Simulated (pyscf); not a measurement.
Thermochemistry of product channels of HO–Ti(Cl)(Cl)–Cl (SMILES [OH][Ti]([Cl])([Cl])[Cl]) + H• (SMILES [H]) on the doublet surface, in kcal/mol, from ωB97M-D3(BJ)/def2-TZVP energies (ideal gas, 1 atm, RRHO with modes under 100 cm⁻¹ raised to 100, one conformer, R ln 2 for rigid chiral ones). Optimised with ωB97X-D3(BJ)/def2-SVP in PySCF.

```
products                                                                           ΔE  ΔH(298 K)  ΔG(298 K)  ΔG(900 K)
------------------------------------------------------------------------------  -----  ---------  ---------  ---------
H₂O (SMILES O) + Cl–Ti–Cl (SMILES [Cl][Ti][Cl]) [triplet] + Cl• (SMILES [Cl])   +74.7      +79.3      +69.4      +51.4
H₂O (SMILES O) + [Cl–Ti(Cl)–Cl]• (SMILES [Cl][Ti]([Cl])[Cl])                    -25.8      -20.9      -22.9      -24.9
HO–TiH(Cl)–Cl (SMILES [OH][TiH]([Cl])[Cl]) + Cl• (SMILES [Cl])                  +32.7      +35.2      +34.1      +32.7
OH• (SMILES [OH]) + Cl–TiH(Cl)–Cl (SMILES [Cl][TiH]([Cl])[Cl])                  +47.0      +48.0      +46.7      +45.3
[HO–Ti(Cl)–Cl]• (SMILES [OH][Ti]([Cl])[Cl]) + HCl (SMILES Cl)                   -21.8      -18.9      -21.6      -25.7
OH• (SMILES [OH]) + Cl–Ti–Cl (SMILES [Cl][Ti][Cl]) [triplet] + HCl (SMILES Cl)  +91.0      +92.0      +80.9      +60.2
```

These are energies of the channels, which say nothing of barriers. Left out: orbital degeneracy and the spin-orbit lowering of Cl, OH. The term symbol of open-shell Cl–Ti–Cl was not checked; spin-orbit terms and orbital degeneracy are left out. Open-shell species with a d-block atom are single-reference here; other states, and whether the spin sits on metal or ligand, were not checked.
